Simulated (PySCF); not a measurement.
Br3Si, SMILES Br[Si](Br)Br, multiplicity 2. Atoms are numbered in the order given.

```xyz
4

Br     1.8365     1.0603    -0.0866
Si     0.0000     0.0000     0.6495
Br    -1.8365     1.0603    -0.0866
Br     0.0000    -2.1206    -0.0866
```
Charge 0, spin multiplicity 2.

The structure is a stationary point at B3LYP-D3(BJ)/def2-SVP. The isomer is the one that the SMILES or the coordinates give; other isomers of the formula were not compared.

All values below come from ωB97X/def2-TZVP (PySCF).

ESP charges are fitted to the potential on shells at 1.4 to 2.0 van der Waals radii. Atomic charges (e):

```
atom  Löwdin  Mulliken  ESP fit  Mulliken spin
----  ------  --------  -------  -------------
Br1     0.19         …    -0.05           0.11
Si2    -0.56         …     0.13           0.66
Br3     0.19         …    -0.05           0.11
Br4     0.19         …    -0.04           0.11
```

Problem. Some entries are withheld; supply them. (Estimate from the structure and the level; the computed values follow.)

Solution. 
- Br1, Mulliken: -0.13
- Si2, Mulliken: 0.39
- Br3, Mulliken: -0.13
- Br4, Mulliken: -0.13

Computed Mayer and Wiberg (Löwdin basis) orders of the bonds:
```json
[
 {"bond": "Br1–Si2", "Mayer": "1.22", "Wiberg": "1.84"},
 {"bond": "Si2–Br3", "Mayer": "1.22", "Wiberg": "1.84"},
 {"bond": "Si2–Br4", "Mayer": "1.22", "Wiberg": "1.84"}
]
```
